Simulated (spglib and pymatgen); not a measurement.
```cif
data_Cs2I2
_chemical_formula_sum 'Cs2 I2'
_space_group_name_H-M_alt 'Pmmn :1'
_space_group_IT_number 59
_space_group_name_Hall 'P 2 2ab -1ab'
_cell_length_a 5.52542
_cell_length_b 7.83305
_cell_length_c 5.49137
_cell_angle_alpha 90.000
_cell_angle_beta 90.000
_cell_angle_gamma 90.000
loop_
_space_group_symop_operation_xyz
  'x, y, z'
  '-x, -y, z'
  'x+1/2, -y+1/2, -z'
  '-x+1/2, y+1/2, -z'
  '-x+1/2, -y+1/2, -z'
  'x+1/2, y+1/2, -z'
  '-x, y, z'
  'x, -y, z'
loop_
_atom_site_label
_atom_site_type_symbol
_atom_site_symmetry_multiplicity
_atom_site_Wyckoff_symbol
_atom_site_fract_x
_atom_site_fract_y
_atom_site_fract_z
_atom_site_occupancy
Cs1 Cs 2 a 0.00000 0.00000 0.24182 1
I1 I 2 b 0.00000 0.50000 0.26235 1
```

Task: Do the factor-group analysis of the Γ-point phonons.

Result: Point group mmm, 4 atoms in the primitive cell, 12 modes. Γ = 2Ag + 2B2g + 2B3g + 2B1u + 2B2u + 2B3u. Acoustic: B1u + B2u + B3u. IR active: B1u + B2u + B3u. Raman active: 2Ag + 2B2g + 2B3g. Silent: none. (Labels as in phonopy's character tables, standard setting.)

Coordinates from mp-1444738 of the Materials Project (computed, not measured). Worked out with spglib and pymatgen to 0.01 Å.
